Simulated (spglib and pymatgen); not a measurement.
TmNiGe in Pnma

```cif
data_Ge4Ni4Tm4
_chemical_formula_sum 'Tm4 Ni4 Ge4'
_space_group_name_H-M_alt 'Pnma'
_space_group_IT_number 62
_space_group_name_Hall '-P 2ac 2n'
_cell_length_a 6.76964
_cell_length_b 4.16033
_cell_length_c 7.18146
_cell_angle_alpha 90.000
_cell_angle_beta 90.000
_cell_angle_gamma 90.000
loop_
_space_group_symop_operation_xyz
  'x, y, z'
  '-x, -y, -z'
  '-x+1/2, -y, z+1/2'
  'x+1/2, y, -z+1/2'
  'x+1/2, -y+1/2, -z+1/2'
  '-x+1/2, y+1/2, z+1/2'
  '-x, y+1/2, -z'
  'x, -y+1/2, z'
loop_
_atom_site_label
_atom_site_type_symbol
_atom_site_symmetry_multiplicity
_atom_site_Wyckoff_symbol
_atom_site_fract_x
_atom_site_fract_y
_atom_site_fract_z
_atom_site_occupancy
Tm1 Tm 4 c 0.00705 0.25000 0.79229 1
Ni1 Ni 4 c 0.30837 0.25000 0.08119 1
Ge1 Ge 4 c 0.19917 0.25000 0.41071 1
```

Q: Describe the stacking of atomic layers parallel to (010) and the surface mesh of an ideal cut.

A: Surface mesh 6.770 Å × 7.181 Å, angle 90.0°, area 48.62 Å². The stacking repeats (up to a lateral shift) every 4.160 Å. Layers (atoms within 0.1 Å grouped), per mesh:

| layer | height (Å) | atoms | gap to next (Å) |
|---|---|---|---|
| 1 | 0.00 | Ge2 Ni2 Tm2 | 2.08 |
| 2 | 2.08 | Ge2 Ni2 Tm2 | 2.08 |

The structure is the DFT-relaxed one (GGA, GGA+U or r2SCAN) of Materials Project entry mp-21157. (spglib and pymatgen; tolerance 0.01 Å.)
